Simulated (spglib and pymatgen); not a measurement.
**Na2PbO2: a form to analyse**

The cell below is in an arbitrary setting: basis, origin, orientation and order of atoms are not standard.

```
CELL_PARAMETERS angstrom
      0.00000     0.00000     5.95006
     16.71888     0.00000    -5.95006
     16.71888     6.88611     0.00000
ATOMIC_POSITIONS crystal
  Na 0.54613 0.46986 0.23987
  Na 0.31902 0.07631 0.99916
  Na 0.58754 0.34483 0.49916
  Na 0.34194 0.59923 0.24476
  Na 0.03709 0.96082 0.24891
  Na 0.78195 0.20568 0.50405
  Na 0.03709 0.96082 0.74891
  Na 0.29099 0.71472 0.99501
  Na 0.07342 0.33071 0.74476
  Na 0.74054 0.33071 0.24476
  Na 0.29099 0.71472 0.49501
  Na 0.78195 0.20568 0.00405
  Na 0.54613 0.46986 0.73987
  Na 0.25466 0.34483 0.99916
  Na 0.00906 0.59923 0.74476
  Na 0.98614 0.07631 0.49916
  O  0.85639 0.63888 0.97453
  O  0.57391 0.63888 0.47453
  O  0.78910 0.39883 0.72521
  O  0.16110 0.39883 0.22521
  O  0.56153 0.84402 0.76939
  O  0.75417 0.03666 0.26939
  O  0.33248 0.57021 0.72521
  O  0.47169 0.03666 0.76939
  O  0.76655 0.83152 0.97453
  O  0.99560 0.10533 0.01871
  O  0.96048 0.57021 0.22521
  O  0.04903 0.83152 0.47453
  O  0.27905 0.84402 0.26939
  O  0.36760 0.10533 0.51871
  O  0.53898 0.27671 0.01871
  O  0.16698 0.27671 0.51871
  Pb 0.12281 0.86493 0.00776
  Pb 0.56849 0.81061 0.23616
  Pb 0.20527 0.81061 0.73616
  Pb 0.43367 0.53901 0.00776
  Pb 0.89441 0.13653 0.73616
  Pb 0.79689 0.53901 0.50776
  Pb 0.53119 0.13653 0.23616
  Pb 0.75959 0.86493 0.50776
```

Question: Reduce this cell to its standard setting and name the space group.

Answer: Orthorhombic, point group mmm, Pearson symbol oP40; the primitive cell holds 40 atoms. Sites, in one of the equivalent choices of origin:

Space group Pbcn (No. 60); a = 16.7189 Å, b = 6.8861 Å, c = 5.9501 Å, α = β = γ = 90.00°

```json
[
 {"atom": "Na", "site": "8d", "symmetry": "1", "x": "0.3657", "y": "0.3728", "z": "0.0836"},
 {"atom": "Na", "site": "4c", "symmetry": ".2.", "x": "0.0000", "y": "0.6230", "z": "0.2500"},
 {"atom": "Na", "site": "4c", "symmetry": ".2.", "x": "0.0000", "y": "0.1321", "z": "0.2500"},
 {"atom": "Pb", "site": "8d", "symmetry": "1", "x": "0.1630", "y": "0.3642", "z": "0.0684"},
 {"atom": "O", "site": "8d", "symmetry": "1", "x": "0.5857", "y": "0.3533", "z": "0.0640"},
 {"atom": "O", "site": "8d", "symmetry": "1", "x": "0.0963", "y": "0.3974", "z": "0.3912"}
]
```

The structure is the DFT-relaxed one (GGA, GGA+U or r2SCAN) of Materials Project entry mp-27622. (spglib and pymatgen; tolerance 0.01 Å.)
